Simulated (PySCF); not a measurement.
Gas-phase reaction: In(CH3)3.NH3 + C → InCH3 + (CH3)3N

Method: PySCF energies plus ideal-gas RRHO corrections (1 bar). † marks an energy on the PBE0/def2-TZVP geometry and frequencies. MP2 freezes the core. Open shells (unrestricted): C (multiplicity 3); the rest are closed-shell singlets. Spin-orbit splitting is ignored; it lowers the true energy and changes the entropy of C. B3LYP is the form with VWN-RPA correlation. In: scalar-relativistic def2 core potential, no spin-orbit coupling. Adducts (In(CH3)3.NH3) have no counterpoise correction, and HF, PBE, BLYP, B3LYP and PBE0 lack dispersion. In(CH3)3.NH3, InCH3: computed as isolated molecules; such fragments, hydroxides, amides, oligomers or adducts are transient or little studied in the gas. MP2 isn't extrapolated to the basis-set limit.

BLYP/def2-TZVP† gives ΔH°(298 K) = -599 kJ.

What do PBE0/def2-SVP†, MP2/def2-TZVPP†, B3LYP/def2-TZVP† give?

PBE0/def2-SVP†: -628 kJ; MP2/def2-TZVPP†: -551 kJ; B3LYP/def2-TZVP†: -589 kJ. For scale, ΔH°(298 K) is -599 kJ at this level, -559 kJ at ωB97M-V/def2-TZVP†, and runs from -692 to -412 kJ over the 14 levels computed.
